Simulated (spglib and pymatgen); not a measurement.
**Ni$_{3}$Pt in I4/mmm**

Space group I4/mmm (No. 139); a = 3.6297 Å, b = 3.6297 Å, c = 7.2068 Å, α = 90.00°, β = 90.00°, γ = 90.00°

```
atom  site  symmetry       x       y       z
----  ----  --------  ------  ------  ------
Ni      4d      -4m2  0.0000  0.5000  0.2500
Ni      2b     4/mmm  0.0000  0.0000  0.5000
Pt      2a     4/mmm  0.0000  0.0000  0.0000
```

The cell is strained by +2 % along [100]; perpendicular directions and fractional coordinates are kept.

### Question
Which space group has the crystal after this change?

### Answer
Orthorhombic, point group mmm (order 8, from 16), Pearson symbol oI8. Geometry alone; nothing is said of energy. Sites in one of the equivalent settings:

Space group Immm (No. 71); a = 3.6297 Å, b = 3.7023 Å, c = 7.2068 Å, α = β = γ = 90.00°

```tsv
atom	site	symmetry	x	y	z
Ni	4j	mm2	0.0000	0.5000	0.2500
Ni	2c	mmm	0.0000	0.0000	0.5000
Pt	2a	mmm	0.0000	0.0000	0.0000
```

Structure: Materials Project mp-1100766, relaxed with DFT. Worked out with spglib and pymatgen to 0.01 Å.
